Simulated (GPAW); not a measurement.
# EuP2Pd2: which magnetic order is lowest

Does EuP2Pd2 prefer parallel or opposed moments, or none?

Main program and level: GPAW 26.7.0; PBE with U = 6 eV on Eu f; plane waves with GPAW's PAW setups, scalar-relativistic.

## Step 1: The structure

Symmetry: I4/mmm, No. 139, tetragonal system. The conventional cell has a = 4.186 Å, b = 4.186 Å, c = 9.797 Å, α = 90.00°, β = 90.00°, γ = 90.00°. Nearest to Eu lie 10 P at 3.16 to 3.80 Å and 8 Pd at 3.22 Å. P has 1 P at 2.20 Å and 4 Pd at 2.49 Å and 5 Eu at 3.16 to 3.80 Å nearest. Pd has 4 P at 2.49 Å and 4 Pd at 2.96 Å and 4 Eu at 3.22 Å nearest. Farther neighbours are not listed.

The cell comes from a database of computed structures and need not be the stable phase.

## Step 2: Order 1, typed as ferro +

Parallel moments need no larger cell; this start tests for a ferromagnetic state only. A Hubbard term is added for the open shell, at a value in common use.

order1.py reads:

```python
import json
import numpy as np
from ase import Atoms
from ase.parallel import paropen, parprint
from gpaw import GPAW

atoms = Atoms(['Eu', 'P', 'P', 'Pd', 'Pd'],
    cell=[[-2.09318484, 2.09318484, 4.89870229],
         [2.09318484, -2.09318484, 4.89870229],
         [2.09318484, 2.09318484, -4.89870229]],
    scaled_positions=[[0.0, 0.0, 0.0],
         [0.38753094, 0.38753094, 0.0],
         [0.61246906, 0.61246906, 0.0],
         [0.25, 0.75, 0.5],
         [0.75, 0.25, 0.5]],
    pbc=True,
    magmoms=[7.0, 0.0, 0.0, 0.0, 0.0])
atoms.calc = GPAW(mode={'name': 'pw', 'ecut': 700},
    xc='PBE',
    kpts={'size': (10, 10, 10), 'gamma': True},
    occupations={'name': 'fermi-dirac', 'width': 0.05},
    convergence={'density': 1e-05, 'energy': 1e-05},
    maxiter=200,
    setups={'Eu': ':f,6.0'},
    symmetry={'tolerance': 1e-4},
    txt='order1.txt')
e = atoms.get_potential_energy(force_consistent=True)
res = {'free_energy': e, 'energy_sigma0': atoms.get_potential_energy(), 'fermi_energy': atoms.calc.get_fermi_level()}
res['moments'] = atoms.get_magnetic_moments().tolist()
res['total'] = atoms.get_magnetic_moment()
parprint('site moments (muB):', np.round(res['moments'], 3))
parprint(f"total moment: {res['total']:.3f} muB")
parprint(f'free energy: {e:.6f} eV')
atoms.calc.write('order1.gpw')
with paropen('results.json', 'w') as f:
    json.dump(res, f)
```

Launch:

```sh
OMP_NUM_THREADS=1 mpirun -n 8 gpaw python order1.py > order1.log
```

Output:

```text
site moments (muB): [ 6.738 -0.016 -0.016 -0.012 -0.012]
total moment: 6.959 muB
free energy: -32.530179 eV

--- order1.txt ---
Input parameters:
  mode=PW(ecut=700),
  convergence={'density': 1e-05, 'energy': 1e-05},
  kpts=MonkhorstPack(size=(10, 10, 10), gamma=True),
  maxiter=200,
  occupations=Occupations(name='fermi-dirac', width=0.05),
  setups={'Eu': ':f,6.0'},
  symmetry=Symmetry(tolerance=0.0001),
  xc=XC(name='PBE')

Diagonalizing LCAO Hamiltonian
Converting LCAO to pw mode

       P

       P Pd
            Pd

       Eu

Atoms  # Å, Bohr magnetons
|   | symbol |         x |         y |        z |    initial magnetic moments |
|---|--------|-----------|-----------|----------|-----------------------------|
| 0 |     Eu |  0.000000 |  0.000000 | 0.000000 | ( 0.0000,  0.0000,  7.0000) |
| 1 |      P | -0.000000 |  0.000000 | 3.796797 | ( 0.0000,  0.0000,  0.0000) |
| 2 |      P |  0.000000 | -0.000000 | 6.000607 | ( 0.0000,  0.0000,  0.0000) |
| 3 |     Pd |  2.093185 |  0.000000 | 2.449351 | ( 0.0000,  0.0000,  0.0000) |
| 4 |     Pd |  0.000000 |  2.093185 | 2.449351 | ( 0.0000,  0.0000,  0.0000) |

Unit cell  # Å
| periodic |         x |         y |         z |  lengths |     angles |
|----------|-----------|-----------|-----------|----------|------------|
|      yes | -2.093185 |  2.093185 |  4.898702 | 5.723647 | 137.097646 |
|      yes |  2.093185 | -2.093185 |  4.898702 | 5.723647 | 137.097646 |
|      yes |  2.093185 |  2.093185 | -4.898702 | 5.723647 |  62.287845 |

Number of symmetries: 16

BZ-sampling:
  Number of BZ points: 1000
  Number of IBZ points: 102

  Monkhorst-Pack size: [10, 10, 10]
  Monkhorst-Pack shift: [0.05, 0.05, 0.05]

K-points  # in reciprocal-cell coordinates
|     |                                coordinates |     weight |
|-----|--------------------------------------------|------------|
|   0 | (  0.00000000,   0.00000000,   0.00000000) | 0.00100000 |
|   1 | (  0.10000000,  -0.10000000,   0.00000000) | 0.00400000 |
|   2 | (  0.10000000,  -0.10000000,   0.10000000) | 0.00400000 |
|   3 | (  0.10000000,   0.00000000,   0.00000000) | 0.00800000 |
|   4 | (  0.10000000,   0.10000000,  -0.10000000) | 0.00200000 |
|   5 | (  0.20000000,  -0.20000000,   0.00000000) | 0.00400000 |
|   6 | (  0.20000000,  -0.20000000,   0.10000000) | 0.00800000 |
|   7 | (  0.20000000,  -0.20000000,   0.20000000) | 0.00400000 |
|   8 | (  0.20000000,  -0.10000000,   0.00000000) | 0.01600000 |
|   9 | (  0.20000000,  -0.10000000,   0.10000000) | 0.00800000 |
| ... |                                            |            |
| 101 | (  0.50000000,   0.50000000,   0.50000000) | 0.00100000 |

Plane wave coefficients: 3652
Cutoff: 700.0 eV

Spin-components: 2 (collinear spins)
Bands:           44
Projectors:      30
Spin-degeneracy: 1
Datatype:        complex128

Parallelization:
  kpt:    8
  domain: 1
  band:   1

Density:
  Valence electrons: 59.0
  Components: 2
  Grid points: [35 35 35]
  Charge: 0.0  # |e|

Potential:
  Grid points: [35 35 35]

species:
  Eu:
    name:    Europium
    Z:       63.0
    valence: 17
    core:    46
    charge:  0.0  # [|e|]
    Hubbard: {U: 6.0,  # eV
              l: 3,
              scale: True}
    compensation charges:
      type: gauss
      rc: 0.35  # [Å]
      lmax: 2
    cutoffs:
      filter: 1.17  # [Å]
      core: 1.91  # [Å]
    projectors
    | kind |    occ | energy [eV] | rcut [Å] |
    |------|--------|-------------|----------|
    |   5s |  2.000 |     -44.666 |    1.164 |
    |   6s |  2.000 |      -3.623 |    1.164 |
    |   5p |  6.000 |     -23.775 |    1.164 |
    |   6p |  0.000 |      -1.197 |    1.164 |
    |   5d |  0.000 |      -1.557 |    1.164 |
    |   4f |  7.000 |      -2.712 |    1.164 |
    |    d |        |      25.654 |    1.164 |
    |    f |        |      24.500 |    1.164 |

    Using partial waves for Eu as LCAO basis

  P:
    name:    Phosphorus
    Z:       15.0
    valence: 5
    core:    10
    charge:  0.0  # [|e|]
    compensation charges:
      type: gauss
      rc: 0.30  # [Å]
      lmax: 2
    cutoffs:
      filter: 1.69  # [Å]
      core: 1.81  # [Å]
    projectors
    | kind |    occ | energy [eV] | rcut [Å] |
    |------|--------|-------------|----------|
    |   3s |  2.000 |     -13.968 |    0.953 |
    |   3p |  3.000 |      -5.506 |    0.953 |
    |    s |        |      13.244 |    0.953 |
    |    p |        |      21.705 |    0.953 |
    |    d |        |       0.000 |    0.953 |

    Using partial waves for P as LCAO basis

  Pd:
    name:    Palladium
    Z:       46.0
    valence: 16
    core:    30
    charge:  0.0  # [|e|]
    compensation charges:
      type: gauss
      rc: 0.38  # [Å]
      lmax: 2
    cutoffs:
      filter: 2.38  # [Å]
      core: 2.28  # [Å]
    projectors
    | kind |    occ | energy [eV] | rcut [Å] |
    |------|--------|-------------|----------|
    |   5s |  0.000 |      -3.315 |    1.228 |
    |   4p |  6.000 |     -51.209 |    1.360 |
    |   5p |  0.000 |      -0.314 |    1.360 |
    |   4d | 10.000 |      -4.047 |    1.228 |
    |    s |        |      23.896 |    1.228 |
    |    d |        |      23.165 |    1.228 |

    Using partial waves for Pd as LCAO basis

Reference energy: -588141.620365  # eV

eigensolver:
  PPCG
  Converge bands: occupied
  niter=2

density mixing:
  MSR1-Mixer
  Pratt-step length: 0.05
  Maximum mixing coefficient: 0.75
  Old densities: 10
  SVD Regularization: 0.005
  Good broyden scale: 1.0
  Trust region scale: 1.0
  Backstep threshold: 4.0
  History deletion threshold: 6.0
  Fourier metric: weight=20.0, sigma=0.015

occupation numbers:
  Fermi-Dirac:
    width: 0.0500  # eV

poisson solver:
  ecut: 5600.0  # eV

xc functional:
  name: PBE with 2 nearest neighbor stencil

convergence criteria:
- Maximum integral of absolute [dens]ity change: 1e-05 electrons / valence electron
- Maximum [total energy] change in last 3 cyles: 1e-05 eV / valence electron
- Maximum integral of absolute [eigenst]ate change: 4e-08 eV^2 / valence electron
maximum number of iterations: 200

SCF iterations
|iter     |      energy | eigst |  dens |  magmom |
|---------|-------------|-------|-------|---------|
|iter:   1|       0s |  -39.289835 | +0.85 |       |  +7.0056|
|iter:   2|      11s |  -35.930047 | -0.50 | -0.87 |  +7.0109|
|iter:   3|      22s |  -32.627305 | -0.35 | -1.01 |  +7.0091|
|iter:   4|      33s |  -32.571903 | -2.02 | -1.59 |  +6.9930|
|iter:   5|      43s |  -32.531961 | -2.38 | -1.72 |  +6.9809|
|iter:   6|      54s |  -32.524283 | -2.96 | -2.14 |  +6.9696|
|iter:   7|      65s |  -32.523479 | -3.62 | -2.51 |  +6.9640|
|iter:   8|      76s |  -32.523473 | -4.61 | -3.16 |  +6.9618|
|iter:   9|      87s |  -32.523485c| -5.16 | -3.52 |  +6.9599|
|iter:  10|      98s |  -32.523487c| -5.80 | -4.11 |  +6.9594|
|iter:  11|     109s |  -32.523487c| -6.24 | -4.53 |  +6.9591|
|iter:  12|     117s |  -32.523487c| -6.64 | -4.97 |  +6.9590|
|iter:  13|     124s |  -32.523487c| -7.01 | -5.60c|  +6.9590|
|iter:  14|     131s |  -32.523487c| -7.37 | -5.93c|  +6.9590|
|iter:  15|     137s |  -32.523488c| -7.70c| -6.45c|  +6.9590|

Converged in 15 steps
Energy contributions relative to reference atoms: (reference = -588141.620365)

Energy contributions:
  Kinetic:          47.132533
  Coulomb:         -47.650033
  Zero:             -0.768207
  External:          0.000000
  Xc:              -31.231090
  Entropy:          -0.013383
  Spinorbit:         0.000000
  ----------------------------
  Free energy:     -32.530179
  Extrapolated:    -32.523488

dipole moment: (-22.807182, -22.807182, -0.493597)  # |e|*Ang

Total magnetic moment: (0.000000, 0.000000, 6.959028)

Local magnetic moments
|        x |        y |         z |
|----------|----------|-----------|
| 0.000000 | 0.000000 |  6.738476 |  # Eu   0
| 0.000000 | 0.000000 | -0.016131 |  # P    1
| 0.000000 | 0.000000 | -0.016131 |  # P    2
| 0.000000 | 0.000000 | -0.011838 |  # Pd   3
| 0.000000 | 0.000000 | -0.011838 |  # Pd   4

Fermi level: 10.083
Eigenvalues  # (at kpt = [0.000, 0.000, 0.000])
| band index |      eig [eV] | occ [0-1] |      eig [eV] | occ [0-1] |
|------------|---------------|-----------|---------------|-----------|
|          0 |       -40.509 |     1.000 |       -40.522 |     1.000 |
|        ... |               |           |               |           |
|         22 |         8.501 |     1.000 |         8.603 |     1.000 |
|         23 |         8.501 |     1.000 |         8.603 |     1.000 |
|         24 |         8.740 |     1.000 |         8.898 |     1.000 |
|         25 |         8.740 |     1.000 |         9.953 |     0.931 |
|         26 |         8.900 |     1.000 |         9.953 |     0.931 |
|         27 |         9.008 |     1.000 |        10.461 |     0.001 |
|         28 |         9.029 |     1.000 |        12.753 |     0.000 |
|         29 |         9.029 |     1.000 |        14.336 |     0.000 |
|         30 |         9.051 |     1.000 |        14.517 |     0.000 |
|         31 |         9.134 |     1.000 |        14.682 |     0.000 |
|         32 |        10.037 |     0.714 |        15.008 |     0.000 |
|         33 |        10.345 |     0.005 |        17.458 |     0.000 |
|         34 |        10.345 |     0.005 |        17.458 |     0.000 |
|         35 |        12.454 |     0.000 |        17.592 |     0.000 |
|         36 |        13.623 |     0.000 |        18.401 |     0.000 |
|         37 |        14.015 |     0.000 |        18.663 |     0.000 |
|        ... |               |           |               |           |
|         43 |        19.204 |     0.000 |        20.109 |     0.000 |

No gap
No difference between direct/indirect transitions
```

Run time: 2.7 min. Hardware: 8 MPI ranks of Arm Neoverse V2, shared host; peak memory 3 GiB; 21 min of CPU time.

Spin moment in the augmentation sphere by atom:

| atom | spin moment in the augmentation sphere (μB) |
| --- | --- |
| Eu1 | 6.74 |
| P2 | -0.02 |
| P3 | -0.02 |
| Pd4 | -0.01 |
| Pd5 | -0.01 |

This step gave:

```
magnetization : 6.959 μB
final state   : ferromagnetic
```

After 15 cycles the largest moment stands at 6.74 μB.

(Continued in part 2 of 2.)

[Logs and program files are shortened in this print: banners, set-up blocks, solver, clock and traceback lines can be left out without a mark of their own.]

[Logs are printed without paths, hosts, clocks, repeated set-up lines and the standing remarks that a program may print on its own settings, such as how far it seeks lower states.]

[Hosts, paths, dates, database ids (printed as entryN), source tags and the programs' standing remarks are cut or masked in the printed files.]

[Where a cell is said to come from a database of computed structures, the database is the Materials Project.]
